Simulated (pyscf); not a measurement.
Single points on ωB97X-D3(BJ)/def2-SVP structures (PySCF, gas phase).

Task: What is the homolytic dissociation enthalpy (298 K, ωB97M-D3(BJ)/def2-TZVP) of the N–Ti bond of `[CH3][N]([CH3])[Ti]([OH])([OH])[OH]`, to H₃C–N•–CH₃ + [HO–Ti(OH)–OH]•?

Result: N–Ti to H₃C–N•–CH₃ + [HO–Ti(OH)–OH]•: 2.78 eV. The 7 functionals that were run give +2.66 (M06-2X) to +3.11 eV (PBE). The radicals are drawn with the spin at the cut bond; how far it spreads was not checked. H₃C–N•–CH₃ lies 0.44 eV over its isomer H₃C–CH•–NH₂, and others may lie lower still (electronic energy, ωB97M-D3(BJ)). Other isomers of [HO–Ti(OH)–OH]• were not searched in full and may lie lower. Open-shell species with a d-block atom are single-reference here; other states, and whether the spin sits on metal or ligand, were not checked.
